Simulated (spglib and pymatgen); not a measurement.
Eu₂BiS₄ structure problem

An unreduced description of a crystal follows.

```yaml
crystal:
  lattice:
    - [10.09606, 7.76515, 14.21137]
    - [-1.70959, 3.65421, 0.37291]
    - [-3.02048, 1.87604, 11.78765]
  atoms:
    - { symbol: Bi, position: [0.42666, 0.89000, 0.73668] }
    - { symbol: Bi, position: [0.14008, 0.39000, 0.52326] }
    - { symbol: Bi, position: [0.92666, 0.01618, 0.61050] }
    - { symbol: Bi, position: [0.64008, 0.51618, 0.39708] }
    - { symbol: Eu, position: [0.68766, 0.68299, 0.68269] }
    - { symbol: Eu, position: [0.63116, 0.34311, 0.07907] }
    - { symbol: Eu, position: [0.18766, 0.22319, 0.14249] }
    - { symbol: Eu, position: [0.37908, 0.72319, 0.45107] }
    - { symbol: Eu, position: [0.43558, 0.06307, 0.05469] }
    - { symbol: Eu, position: [0.93558, 0.84311, 0.27465] }
    - { symbol: Eu, position: [0.87908, 0.18299, 0.99127] }
    - { symbol: Eu, position: [0.13116, 0.56307, 0.85911] }
    - { symbol: S, position: [0.32385, 0.47028, 0.75921] }
    - { symbol: S, position: [0.12721, 0.89182, 0.03431] }
    - { symbol: S, position: [0.01550, 0.78191, 0.75593] }
    - { symbol: S, position: [0.43953, 0.39182, 0.22199] }
    - { symbol: S, position: [0.23189, 0.19282, 0.62863] }
    - { symbol: S, position: [0.73189, 0.71336, 0.10809] }
    - { symbol: S, position: [0.93953, 0.51436, 0.09945] }
    - { symbol: S, position: [0.51550, 0.12427, 0.41357] }
    - { symbol: S, position: [0.74289, 0.93590, 0.37455] }
    - { symbol: S, position: [0.55124, 0.28191, 0.72019] }
    - { symbol: S, position: [0.05124, 0.62427, 0.37783] }
    - { symbol: S, position: [0.62721, 0.01436, 0.91177] }
    - { symbol: S, position: [0.83485, 0.21336, 0.50513] }
    - { symbol: S, position: [0.33485, 0.69282, 0.02567] }
    - { symbol: S, position: [0.24289, 0.97028, 0.34017] }
    - { symbol: S, position: [0.82385, 0.43590, 0.79359] }
```

### Question
What is the symmetry of this crystal? Give space group, standard cell and sites.

### Answer
Orthorhombic, point group mmm, Pearson symbol oP28; the primitive cell holds 28 atoms. Sites, in one of the equivalent choices of origin:

Space group Pnma (No. 62); a = 11.6265 Å, b = 4.0515 Å, c = 14.5808 Å, α = β = γ = 90.00°

```json
[
 {"atom": "Eu", "site": "4c", "symmetry": ".m.", "x": "0.2299", "y": "0.7500", "z": "0.1543"},
 {"atom": "Eu", "site": "4c", "symmetry": ".m.", "x": "0.1100", "y": "0.2500", "z": "0.9022"},
 {"atom": "Bi", "site": "4c", "symmetry": ".m.", "x": "0.0631", "y": "0.2500", "z": "0.3933"},
 {"atom": "S", "site": "4c", "symmetry": ".m.", "x": "0.0172", "y": "0.2500", "z": "0.7095"},
 {"atom": "S", "site": "4c", "symmetry": ".m.", "x": "0.2603", "y": "0.2500", "z": "0.3015"},
 {"atom": "S", "site": "4c", "symmetry": ".m.", "x": "0.0613", "y": "0.2500", "z": "0.0938"},
 {"atom": "S", "site": "4c", "symmetry": ".m.", "x": "0.3288", "y": "0.2500", "z": "0.0179"}
]
```

The structure is the DFT-relaxed one (GGA, GGA+U or r2SCAN) of Materials Project entry mp-1193935. Worked out with spglib and pymatgen to 0.01 Å.
